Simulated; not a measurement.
Unnamed-code run on Tc₃Sb (P1, 4 atoms in the cell): self-consistent single point.

Method: PBEsol, harder PAW files (source: dft) made with PBE (plane waves; the unnamed code).

```
Tc3Sb
1.0
    0.00000     3.44339     3.44339
    3.44339     0.00000     3.44339
    3.44339     3.44339     0.00000
Sb Tc
1 3
Direct
  0.00002   0.00443   0.99996
  0.50219   0.49492   0.49753
  0.25272   0.24914   0.24583
  0.74506   0.75151   0.75667
```

Reference input (self-consistent single point, DFT, PBEsol, plane waves, harder PAW files (source: dft) made with PBE): basis.ecutwfc = 500 eV; kpoints.mp_grid.grid = 6 6 6; hamiltonian.xc = pbesol; hamiltonian.pseudopotentials = {kind: paw, source: dft}; scf.occupations.method = gaussian; scf.occupations.width = 0.272 eV. This run's input differs from it in these lines:

Input for the unnamed code:
```diff
@@ -18,3 +18,3 @@
 scf:
-  occupations: { method: gaussian, width: 0.272 }
+  occupations: { method: gaussian, width: 0.3 }
 output:
```

The program printed (abridged):

```
SCF iter   1: F=—  HF=-25192.360138 eV  |F-HF|=—  |Δ(HF+E_count)|=         —  Δρ=4.68e-2  dr2=3.72e0  ethr=3.10e-3  ⟨swp⟩=5.0  Hψ=14050  notcnv=0
all-band conjugate gradients solve this SCF's bands
preconditioner: auto → Kerker (q_TF=auto, 2.633 Å⁻¹)
SCF iter   2: F=—  HF=-25191.640560 eV  |F-HF|=—  |Δ(HF+E_count)|=   7.20e-1  Δρ=2.89e-2  dr2=1.46e0  ethr=3.10e-3  ⟨swp⟩=1.9  Hψ=5640  notcnv=0
SCF iter   3: F=—  HF=-25191.164397 eV  |F-HF|=—  |Δ(HF+E_count)|=   4.76e-1  Δρ=6.62e-3  dr2=6.17e-2  ethr=2.21e-3  ⟨swp⟩=2.0  Hψ=6699  notcnv=0
SCF iter   4: F=—  HF=-25191.142014 eV  |F-HF|=—  |Δ(HF+E_count)|=   2.24e-2  Δρ=2.14e-3  dr2=2.03e-3  ethr=9.34e-5  ⟨swp⟩=2.0  Hψ=6528  notcnv=0
SCF iter   5: F=—  HF=-25191.141241 eV  |F-HF|=—  |Δ(HF+E_count)|=   7.73e-4  Δρ=2.24e-4  dr2=4.10e-5  ethr=3.07e-6  ⟨swp⟩=2.0  Hψ=6031  notcnv=0
SCF iter   6: F=—  HF=-25191.141235 eV  |F-HF|=—  |Δ(HF+E_count)|=   6.70e-6  Δρ=5.63e-5  dr2=2.28e-6  ethr=6.22e-8  ⟨swp⟩=2.0  Hψ=6315  notcnv=0
SCF iter   7: F=-25191.141234 eV  HF=-25191.141234 eV  |F-HF|=1.49e-8  |Δ(HF+E_count)|=   2.37e-7  Δρ=1.12e-5  dr2=7.05e-8  ethr=1.52e-10  ⟨swp⟩=4.2  Hψ=22159  notcnv=0
SCF 1 converged in 7 iterations: F = -25191.141234 eV  dr2 = 7.05e-8
Free energy (F): -25191.141234 eV
Internal energy: -25190.858593 eV  (E = F + TS)
E sigma→0 (E₀):  -25190.999914 eV
Entropy (-TS):   -0.282642 eV (-70.660 meV/atom)
Fermi energy:    15.631058 eV
--- Forces (eV/Å), atoms counted from 1 ---
  atom   1  Sb    -0.04204349    -0.00423512    -0.03560433
  atom   2  Tc    -0.09268021    -0.00503209    -0.00791709
  atom   3  Tc     0.09102328     0.01456990     0.01114788
  atom   4  Tc     0.04368064    -0.00530123     0.03235247
--- Stress (GPa, compression-positive) ---
      -36.189976      -0.055426       0.046628
       -0.055426     -36.263358       0.127226
        0.046628       0.127226     -36.259999
  P = ⅓ Tr σ = -36.2378 GPa (-362.378 kbar)
  The stress holds the Pulay correction. Without it, at fixed plane waves, as pw.x and ABINIT print it: P = -36.2545 GPa
```

The run converged in 7 iterations. Against the reference run the free energy goes down by 6.3 meV/atom, the pressure moves little (-36.31 to -36.24 GPa) and the largest force hardly changes (0.096 to 0.093 eV/Å).

The starting cell was generated: these elements placed on a structure prototype, without a prior relaxation; it need not be a known phase or ordering of this composition. Its atoms were displaced at random. Spin polarisation is off. With a pressure of about -36 GPa the cell is away from its equilibrium volume at this level. The unnamed code's pressure includes its estimate of the finite-basis (Pulay) stress.

Cost on one core of a shared machine: roughly 40 s.
